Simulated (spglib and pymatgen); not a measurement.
Y6AgTe2: one structure

The cell below is in an arbitrary setting: basis, origin, orientation and order of atoms are not standard.

```
Y6AgTe2
1.0
   22.03102     4.08706    11.62155
    0.00000     4.08706    11.62155
   22.03102     0.00000    11.62155
Ag Te Y
4 8 24
Direct
  0.77750   0.07099   0.42342
  0.72470   0.62379   0.62742
  0.07350   0.77499   0.62742
  0.42870   0.91979   0.42342
  0.90770   0.94079   0.49562
  0.59450   0.75399   0.55522
  0.76820   0.08029   0.24622
  0.15410   0.19439   0.49562
  0.73400   0.61449   0.80462
  0.79240   0.55609   0.24622
  0.70980   0.13869   0.80462
  0.34810   0.50039   0.55522
  0.40460   0.44389   0.38712
  0.19930   0.64919   0.23532
  0.77710   0.07139   0.10702
  0.62800   0.22049   0.66372
  0.44030   0.40819   0.94382
  0.06840   0.28009   0.85522
  0.72510   0.62339   0.94382
  0.65110   0.69739   0.15322
  0.85110   0.99739   0.89762
  0.43380   0.41469   0.19562
  0.40670   0.94179   0.89762
  0.09760   0.25089   0.66372
  0.47910   0.86939   0.53082
  0.22800   0.12049   0.19562
  0.06190   0.28659   0.10702
  0.98990   0.35859   0.52002
  0.30290   0.04559   0.81552
  0.38310   0.96539   0.23532
  0.11910   0.72939   0.81552
  0.09550   0.75299   0.15322
  0.27420   0.57429   0.85522
  0.51230   0.33619   0.53082
  0.02310   0.82539   0.52002
  0.87420   0.47429   0.38712
```

Task: Determine the space group and list the independent atoms.

Result: Orthorhombic, point group mmm, Pearson symbol oP36; the primitive cell holds 36 atoms. Sites, in one of the equivalent choices of origin:

Space group Pnma (No. 62); a = 22.031 Å, b = 4.087 Å, c = 11.622 Å, α = β = γ = 90.00°

```tsv
atom	site	symmetry	x	y	z
Y	4c	.m.	0.1076	0.7500	0.3316
Y	4c	.m.	0.0278	0.2500	0.8778
Y	4c	.m.	0.4848	0.2500	0.1117
Y	4c	.m.	0.1581	0.7500	0.0401
Y	4c	.m.	0.2334	0.2500	0.2554
Y	4c	.m.	0.1471	0.2500	0.5798
Ag	4c	.m.	0.0756	0.2500	0.1480
Te	4c	.m.	0.2379	0.7500	0.4708
Te	4c	.m.	0.3732	0.2500	0.2798
```

The structure is the DFT-relaxed one (GGA, GGA+U or r2SCAN) of Materials Project entry mp-642238. By spglib and pymatgen, symprec 0.01 Å.
